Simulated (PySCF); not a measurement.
Gas-phase reaction: TiF4 + 2 O2 ⇌ TiO2 + 2 F2O

Computed with PySCF and rigid-rotor harmonic-oscillator thermochemistry at 1 bar. † marks an energy on the PBE0/def2-TZVP geometry and frequencies; other levels use their own. MP2 freezes the core. 6-31G* has spherical d functions here. Open shells (unrestricted): O2 (multiplicity 3); the rest are closed-shell singlets. B3LYP is the form with VWN-RPA correlation. MP2 isn't extrapolated to the basis-set limit; its ΔH°(298 K) is 1371.8 kJ in def2-SVP and 1281.9 kJ in def2-TZVPP. The harmonic model lacks anharmonicity and excited electronic states, which grow with temperature; levels with a mode under 35 cm⁻¹ are left out.

```tsv
level	ΔE electronic, kJ	ΔH°(298 K), kJ	ΔS°(298 K), J/K	ΔG°(2500 K), kJ
B3LYP/6-31G*	1371	1366	37	1299
BLYP/def2-TZVP†	1278	1274	34	1218
HF/def2-TZVP†	1743	1739	34	1683
MP2/def2-TZVPP†	1286	1282	34	1226
PBE0/def2-SVP†	1398	1394	34	1339
r2SCAN/def2-TZVP†	1365	1361	34	1305
ωB97M-V/def2-TZVP†	1348	1344	34	1288
ωB97X-V/def2-TZVP†	1372	1368	34	1313
```
ΔH° is lowest at BLYP/def2-TZVP† and highest at HF/def2-TZVP†. No reference value is set beside these.
